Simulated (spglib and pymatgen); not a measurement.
```
CELL_PARAMETERS angstrom
      8.84211    -1.68277     0.00000
      8.84211     1.68277     0.00000
     -2.08701     0.00000     8.72166
ATOMIC_POSITIONS crystal
  Cs 0.50000 0.50000 0.50000
  V  0.00000 0.00000 0.00000
  V  0.35130 0.35130 0.00600
  V  0.64870 0.64870 0.99400
  V  0.29450 0.29450 0.66900
  V  0.70550 0.70550 0.33100
  S  0.42800 0.42800 0.83230
  S  0.57200 0.57200 0.16770
  S  0.91100 0.91100 0.17000
  S  0.08900 0.08900 0.83000
  S  0.82970 0.82970 0.50820
  S  0.17030 0.17030 0.49180
  S  0.76050 0.76050 0.84930
  S  0.23950 0.23950 0.15070
```

Compute the reciprocal basis b1, b2, b3 (a_i·b_j = 2π δ_ij).

rows in 1/Å:
```
 0.3553  -1.8669   0.0850
 0.3553   1.8669   0.0850
 0.0000   0.0000   0.7204
```

Zone volume 0.9557 Å⁻³.

How many irreducible k-points remain of a Γ-centred 7×7×3 mesh, with time reversal?

44 of 147.

The structure is the DFT-relaxed one (GGA, GGA+U or r2SCAN) of Materials Project entry mp-985699. Analysis: spglib and pymatgen, 0.01 Å.
